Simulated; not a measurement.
Unnamed-code run on YAgS₂ (P1, 4 atoms in the cell): self-consistent single point.

Computed with PBE0, default PAW files made with PBE (plane waves; the unnamed code).

```
YAgS2
1.0
    1.98446     1.14573     6.93945
   -1.98446     1.14573     6.93945
    0.00000    -2.29146     6.93945
Y Ag S
1 1 2
Direct
  0.99662   0.00043   0.00168
  0.15120   0.14113   0.15645
  0.27057   0.26436   0.25604
  0.74062   0.75309   0.74484
```

Reference input (self-consistent single point, DFT, HSE06, plane waves, default PAW files made with PBE): basis.ecutwfc = 420 eV; kpoints.mp_grid.grid = 4 4 4; hamiltonian.xc = hse06; hamiltonian.pseudopotentials = {kind: paw} (the program's default PAW files); scf.occupations.method = fixed. This run's input differs from it in these lines:

Input for the unnamed code:
```diff
@@ -17,3 +17,3 @@
 hamiltonian:
-  xc: hse06
+  xc: pbe0
   pseudopotentials:
```

Log, with long lists cut:

```
   [... inner SCF lines left out ...]
SCF 1 stopped early in 3 iterations: F = -13248.615491 eV  dr2 = 1.91e-4
Functional: x = 0.75 pbe(κ = 0.804, μ = 0.2195149727645171) + 0.25 exact, c = pbe(β = 0.06672455060314922)
Exchange kernel: α = 0.2500, full range, Wigner–Seitz truncation, v(0) = 10961.1676 eV·Å³, q-mesh 4×4×4, nearest image of the exchange supercell L = 15.88 Å, …
SCF 2 stopped early in 7 iterations: F = -13255.471239 eV  dr2 = 4.10e-6
hybrid outer 1: dexx = +2.636e-2 eV, tail = 3.61e-5 eV
   [... lines left out ...]
hybrid outer 2: dexx = +1.926e-6 eV, tail = 2.79e-8 eV, Δε = 2.40e-3 eV (about 6.81e-5 eV left of the loop's levels), ΔF = 1.14e-2 eV/Å (tail 1.42e-3)
Exchange kernel: α = 0.2500, full range, Wigner–Seitz truncation, v(0) = 10961.1676 eV·Å³, q-mesh 4×4×4, nearest image of the exchange supercell L = 15.88 Å, …
SCF 4 converged in 2 iterations: F = -13255.471390 eV  dr2 = 3.30e-10
hybrid outer 3: dexx = +6.439e-10 eV, tail = 7.38e-10 eV, Δε = 2.27e-4 eV (about 4.43e-5 eV left of the loop's levels), ΔF = 2.33e-4 eV/Å (tail 1.70e-4)
hybrid SCF converged: 3 outer / 15 inner (+3 warm-up), last move |dexx| = 6.44e-10 eV, tail = 7.38e-10 eV
Stability not checked (fock_operator)
Free energy (F): -13255.471390 eV
Frozen-core exchange: fock
Internal energy: -13255.471390 eV  (E = F + TS)
E sigma→0 (E₀):  -13255.471390 eV
Fermi energy:    6.737516 eV
--- Forces (eV/Å), atoms counted from 1 ---
  atom   1  Y      0.04590650     0.11441961    -0.09262727
  atom   2  Ag    -0.01188920    -0.01231760    -0.36575382
  atom   3  S     -0.11455724    -0.10454397     0.84350793
  atom   4  S      0.08054040     0.00244259    -0.38511704
--- Stress (GPa, compression-positive) ---
       -0.291143       0.190401       0.371787
        0.190401      -0.700892       0.326226
        0.371787       0.326226       0.741039
  P = ⅓ Tr σ = -0.0837 GPa (-0.837 kbar)
  The stress holds the Pulay correction. Without it, at fixed plane waves, as pw.x and ABINIT print it: P = -0.1222 GPa
```

The run converged, with 18 iterations in all over 4 SCF loops. Against the reference run the pressure moves little (-0.03 to -0.08 GPa), the largest force hardly changes (0.853 to 0.858 eV/Å) and the gap on the mesh goes from 2.519 to 3.220 eV.

The starting cell comes from a database of computed structures (which also holds hypothetical and non-ambient phases and stackings), without a prior relaxation at this level. Its atoms were displaced at random from the sites of space group no. 160. The unnamed code's pressure includes its estimate of the finite-basis (Pulay) stress.

Cost on one core of a shared machine: roughly 4 min.
